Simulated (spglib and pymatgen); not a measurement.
Space group C2/m (No. 12); a = 8.207 Å, b = 5.250 Å, c = 7.438 Å, α = γ = 90.00°, β = 91.46°

```
atom  site  symmetry       x       y       z
----  ----  --------  ------  ------  ------
V       2a       2/m  0.0000  0.0000  0.0000
Ag      2c       2/m  0.5000  0.5000  0.5000
S       4i         m  0.3623  0.0000  0.2151
O       4i         m  0.2925  0.0000  0.3922
O       8j         1  0.4708  0.2319  0.1958
O       4i         m  0.2423  0.0000  0.0628
```

**Question.** List all atoms of the conventional cell.

**Answer.** 24 atoms, in fractional coordinates:

| atom | x | y | z |
|---|---|---|---|
| V | 0.0000 | 0.0000 | 0.0000 |
| V | 0.5000 | 0.5000 | 0.0000 |
| Ag | 0.0000 | 0.0000 | 0.5000 |
| Ag | 0.5000 | 0.5000 | 0.5000 |
| S | 0.1377 | 0.5000 | 0.7849 |
| S | 0.3623 | 0.0000 | 0.2151 |
| S | 0.6377 | 0.0000 | 0.7849 |
| S | 0.8623 | 0.5000 | 0.2151 |
| O | 0.2075 | 0.5000 | 0.6078 |
| O | 0.2925 | 0.0000 | 0.3922 |
| O | 0.7075 | 0.0000 | 0.6078 |
| O | 0.7925 | 0.5000 | 0.3922 |
| O | 0.0292 | 0.2681 | 0.8042 |
| O | 0.0292 | 0.7319 | 0.8042 |
| O | 0.4708 | 0.2319 | 0.1958 |
| O | 0.4708 | 0.7681 | 0.1958 |
| O | 0.5292 | 0.2319 | 0.8042 |
| O | 0.5292 | 0.7681 | 0.8042 |
| O | 0.9708 | 0.2681 | 0.1958 |
| O | 0.9708 | 0.7319 | 0.1958 |
| O | 0.2423 | 0.0000 | 0.0628 |
| O | 0.2577 | 0.5000 | 0.9372 |
| O | 0.7423 | 0.5000 | 0.0628 |
| O | 0.7577 | 0.0000 | 0.9372 |

The structure is the DFT-relaxed one (GGA, GGA+U or r2SCAN) of Materials Project entry mp-1207873. Analysis: spglib and pymatgen, 0.01 Å.
